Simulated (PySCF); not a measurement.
Gas-phase reaction: 2 SiHF + SF₄ → 2 SiHF₂ + SF₂

Method: PySCF energies plus ideal-gas RRHO corrections (1 bar). † marks an energy on the PBE0/def2-TZVP geometry and frequencies; other levels use their own. 6-31G* has spherical d functions here. Open shells (unrestricted): SiHF₂ (multiplicity 2); the rest are closed-shell singlets. SiHF, SiHF₂: computed as isolated molecules; such fragments, hydroxides, amides, oligomers or adducts are transient or little studied in the gas.

PBE0/def2-QZVP† gives ΔH°(298 K) = -393 kJ.

Question: What do r2SCAN/def2-TZVP†, HF/6-31G*, PBE/def2-SVP give?

Answer: r2SCAN/def2-TZVP†: -410 kJ; HF/6-31G*: -536 kJ; PBE/def2-SVP: -366 kJ. For scale, ΔH°(298 K) is -393 kJ at this level, -350 kJ at ωB97M-V/def2-TZVP†, and runs from -543 to -11 kJ over the 20 levels computed.
